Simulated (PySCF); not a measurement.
Cl8Si3, SMILES Cl[Si](Cl)(Cl)[Si](Cl)(Cl)[Si](Cl)(Cl)Cl.

Geometry: B3LYP-D3(BJ)/def2-SVP. Other conformers were not sampled.

The numbers are results of r2SCAN/def2-SVP run with PySCF, not measurements.

Isolated molecule, no solvent.

* **total energy**: -4548.79168 hartree
* **point group**: C2v
* **highest occupied level**: -7.42 eV
* **lowest empty level**: -2.47 eV
* **orbital gap**: 4.95 eV
* **dipole moment**: 0.02 D
* **quadrupole, principal values (traceless, Buckingham form, about the centre of nuclear charge)**: -0.37, 0.05, 0.32 D·Å
* **mean static polarisability**: 140.0 bohr³ (20.74 Å³)
* **polarisability, principal values**: 134.4, 136.6, 148.9 bohr³
